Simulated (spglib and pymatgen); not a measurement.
Film: Nb4FeSi, P4/mcc (No. 124), a = b = 6.1948 Å, c = 5.0962 Å, α = β = γ = 90.00°.

Substrate: CaF2, Fm-3m (No. 225), a = b = c = 5.5160 Å, α = β = γ = 90.00°; face (111).

Task: Find a small coincidence cell for low-index faces of Nb4FeSi on CaF2 (111), and its misfit.

Result: One answer among several that fit: lattice matching after Zur and McGill, cells up to 250 Å², about 3 % in length and 1 % in angle, strain as put on the film; geometry alone, chemistry at the interface ignored.

```csv
film face,film meshes,substrate meshes,area (Å²),side 1 (Å),side 2 (Å),angle (°),strain 1 (%),strain 2 (%)
(001),none,–,–,–,–,–,–,–
(100),5,12,158.1,7.80,20.27,90.0,-2.8,+3.0
(110),2,7,92.2,10.32,10.32,60.0,+1.8,+1.8
(101),none,–,–,–,–,–,–,–
```

CaF2: Coordinates from mp-2741 of the Materials Project (computed, not measured).

Coordinates from mp-22312 of the Materials Project (computed, not measured). Analysis: spglib and pymatgen, 0.01 Å.
